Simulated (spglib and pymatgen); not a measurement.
Space group Cmc2₁ (No. 36); a = 4.2430 Å, b = 18.7244 Å, c = 15.3489 Å, α = 90.00°, β = 90.00°, γ = 90.00°

| atom | site | symmetry | x | y | z |
|---|---|---|---|---|---|
| Y | 4a | m.. | 0.0000 | 0.0183 | 0.7370 |
| Y | 4a | m.. | 0.0000 | 0.1753 | 0.1821 |
| Y | 4a | m.. | 0.0000 | 0.1678 | 0.5407 |
| Y | 4a | m.. | 0.0000 | 0.0329 | 0.0003 |
| Zn | 4a | m.. | 0.0000 | 0.6552 | 0.0103 |
| Zn | 4a | m.. | 0.0000 | 0.6995 | 0.3616 |
| Zn | 4a | m.. | 0.0000 | 0.3501 | 0.2182 |
| Zn | 4a | m.. | 0.0000 | 0.1517 | 0.8641 |
| Zn | 4a | m.. | 0.0000 | 0.5656 | 0.4212 |
| Ge | 4a | m.. | 0.0000 | 0.2277 | 0.0019 |
| Ge | 4a | m.. | 0.0000 | 0.5692 | 0.1435 |
| Ge | 4a | m.. | 0.0000 | 0.2225 | 0.7235 |
| Ge | 4a | m.. | 0.0000 | 0.4401 | 0.0915 |
| Ge | 4a | m.. | 0.0000 | 0.4325 | 0.3665 |
| Ge | 4a | m.. | 0.0000 | 0.1134 | 0.3546 |

**Question.** List the strongest reflections for Cu Kα radiation (λ = 1.54184 Å).

**Answer.** Simulated powder pattern, Cu Kα, λ = 1.54184 Å (kinematic, ideal powder, no thermal factors, no anomalous dispersion; the 30 strongest lines at most, above 1 %, up to 2θ = 90°):

| 2θ (°) | I/Imax (%) | hkl |
|---|---|---|
| 26.05 | 10.0 | (131) |
| 27.73 | 12 | (113) |
| 30.11 | 16 | (044) |
| 30.65 | 13 | (025) |
| 30.90 | 9.1 | (133) |
| 31.80 | 31 | (114) |
| 31.87 | 22 | (150) |
| 32.42 | 31 | (151) |
| 34.00 | 18 | (152) |
| 34.64 | 27 | (134) |
| 35.08 | 23 | (006) |
| 36.41 | 10 | (026) |
| 36.50 | 100 | (153) |
| 37.13 | 9.9 | (064) |
| 39.78 | 18 | (154) |
| 39.84 | 9.3 | (170) |
| 41.50 | 7.8 | (116) |
| 42.34 | 14 | (027) |
| 42.62 | 61 | (200) |
| 43.74 | 13 | (173) |
| 46.60 | 33 | (174) |
| 48.75 | 7.3 | (190) |
| 48.99 | 22 | (137) |
| 52.01 | 16 | (0 10 3) |
| 56.34 | 11 | (206) |
| 61.63 | 8.6 | (227) |
| 69.42 | 13 | (2 10 3) |
| 73.95 | 7.6 | (1 11 7) |
| 74.00 | 12 | (353) |
| 76.19 | 7.6 | (1 5 11) |

The structure is the DFT-relaxed one (GGA, GGA+U or r2SCAN) of Materials Project entry mp-1194159. By spglib and pymatgen, symprec 0.01 Å.
